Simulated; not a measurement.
The system is 1 ML Ni on Cu(111), fcc site, 1 substrate layers.

The cell holds 2 atoms: 1 Cu and 1 Ni. Cell: a = 2.556 Å, b = 2.556 Å, c = 16.040 Å, α = 90.0°, β = 90.0°, γ = 120.0°. pseudomorphic film on a typed substrate lattice, hard-sphere layer spacings, unrelaxed, 14 A of vacuum. Vacuum lies along c.

```xyz
2
Lattice="2.5562 0.0000 0.0000 -1.2781 2.2137 0.0000 0.0000 0.0000 16.0403" Properties=species:S:1:pos:R:3
Cu    0.0000    0.0000    7.0000
Ni    1.2781    0.7379    9.0403
```

Computed with an electronic-structure code: PBE; plane-wave spin-polarised DFT, collinear, PAW, exchange couplings from one run's states; PAW set soft_1. Settings: cutoff 420 eV, 16×16×1 k-mesh, Fermi-Dirac occupations, smearing width 0.05 eV, search for lower states off, 24×24×1 mesh for the sums, bands up to c28, PAW set soft 1, starting moments 0 0.4 μB. The run is spin-polarised. Functional: PBE. Couplings at rigid moments, which can miss size and sign. The program's own search for lower states was off in the run that this rests on.

In doubt: couplings from runs with rigid moments are approximate, which bears on exchange couplings and what follows from them.

Question: Give the J_ij at this level of theory.

The strongest coupling is positive, which favours parallel moments, and the two atoms that it joins are parallel in this run. The largest J_ij, 2.22 meV, joins Ni and Ni at 2.56 Å; values above a tenth of it reach out to 4.43 Å.

J_ij by shell of neighbours. Convention: E = -sum over ordered pairs i != j of J_ij e_i.e_j, unit vectors, each pair twice; J > 0 favours parallel moments.

```csv
from,to,distance (Å),count,J_ij (meV)
Ni2,Ni,2.56,6,2.22
Ni2,Ni,4.43,6,0.646
Ni2,Ni,5.11,6,-0.0255
Ni2,Ni,6.76,12,0.0902
```

Wall times in the study that this comes from, which may hold more runs than are used here (CuNi, cutoff 420 eV), all on 4 threads of Intel Xeon Platinum 8488C (Sapphire Rapids), shared host:

| run | level | atoms | k-mesh | runs | wall time |
| --- | --- | --- | --- | --- | --- |
| SCF | PBE, spin-polarised | 2 | 16×16×1 | 1 | 4.5 s |
| SCF | PBE, spin-polarised | 4 | 16×8×1 | 1 | 11 s |
| SCF, exchange couplings and bands, from a saved state | PBE, spin-polarised | 2 | 16×16×1 | 3 | 13 to 22 s each |
| SCF and magnetic anisotropy, from a saved state | PBE, spin-polarised | 2 | 16×16×1 | 1 | 23 s |
| SCF, exchange couplings and bands, from a saved state (altered settings) | PBE, spin-polarised | 2 | 16×16×1 | 1 | 3.4 s |
| SCF, exchange couplings and bands, from a saved state (altered settings) | PBEsol, spin-polarised | 2 | 16×16×1 | 1 | 14 s |
| SCF, exchange couplings and bands, from a saved state (altered settings) | PBE+U, spin-polarised | 2 | 13×13×1 | 1 | 16 s |

Each time is that of one step. Some steps read the files of earlier runs, which need not all be listed here.

[Logs and program files are shortened in this print: banners, set-up blocks, solver, clock and traceback lines can be left out without a mark of their own.]

[Logs are printed without paths, hosts, clocks, repeated set-up lines and the standing remarks that a program may print on its own settings, such as how far it seeks lower states.]

[Hosts, paths, dates, database ids (printed as entryN), source tags and the programs' standing remarks are cut or masked in the printed files.]

[Where a cell is said to come from a database of computed structures, the database is the Materials Project.]
